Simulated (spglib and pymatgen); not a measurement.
**LaInPt4 structure problem**

A powder of LaInPt4 is cubic.

Simulated powder pattern, Cu Kα1, λ = 1.54056 Å (kinematic, ideal powder, no thermal factors, no anomalous dispersion; the 18 strongest lines at most, above 1 %, up to 2θ = 90°):

```
2θ (°)  I/Imax (%)
------  ----------
19.95           24
32.86           15
38.74          100
40.54           56
47.16           13
51.69          6.6
58.67          5.6
62.62           33
68.90           31
72.55          5.0
78.47          2.4
81.96           12
83.11           22
87.71          3.2
```

Q: Index the lines and give the lattice centring and cell parameters.

A: With 1/d² = (h² + k² + l²)/a², the values of sin²θ stand in the ratios 3 : 8 : 11 : 12 : 16 : 19 : 24 : 27 : 32 : 35 : 40 : 43 : 44 : 48. Centring F, a = 7.7024 Å, b = 7.7024 Å, c = 7.7024 Å, α = 90.00°, β = 90.00°, γ = 90.00°. Lines: 19.95° (111), 32.86° (220), 38.74° (311), 40.54° (222), 47.16° (400), 51.69° (331), 58.67° (422), 62.62° (511)+(333), 68.90° (440), 72.55° (531), 78.47° (620), 81.96° (533), 83.11° (622), 87.71° (444). The structure behind the pattern has space group F-43m (No. 216); the lines alone need not fix it.

Coordinates from mp-1077796 of the Materials Project (computed, not measured). (spglib and pymatgen; tolerance 0.01 Å.)
